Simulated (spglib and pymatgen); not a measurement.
Simulated powder pattern, Fe Kα, λ = 1.93735 Å (kinematic, ideal powder, no thermal factors, no anomalous dispersion; the 14 strongest lines at most, above 1 %, up to 2θ = 90°):

```
2θ (°)  I/Imax (%)
------  ----------
20.55           26
29.83           79
30.57          100
30.91           27
33.25           65
34.71           45
34.96           49
39.31           70
43.47           47
54.03           58
56.11           38
58.47           43
59.35           32
60.08           26
```

Problem. To which candidate does the pattern belong?
A. NdCrS3, Pnma (No. 62), a = 7.8150 Å, b = 3.7819 Å, c = 13.0541 Å, α = β = γ = 90.00°
B. Ho3GaS6, Cmc2₁ (No. 36), a = 10.6187 Å, b = 13.2066 Å, c = 6.4169 Å, α = β = γ = 90.00°
C. NdHo3S6, P2₁/m (No. 11), a = 11.0250 Å, b = 3.9669 Å, c = 11.2946 Å, α = γ = 90.00°, β = 108.79°

Solution. C, NdHo3S6, P2₁/m (No. 11), a = 11.0250 Å, b = 3.9669 Å, c = 11.2946 Å, α = γ = 90.00°, β = 108.79°

Other candidates: NdCrS3, DFT-relaxed, Materials Project mp-15931; Ho3GaS6, DFT-relaxed, Materials Project mp-1189051.

Structure: Materials Project mp-1189307, relaxed with DFT. By spglib and pymatgen, symprec 0.01 Å.
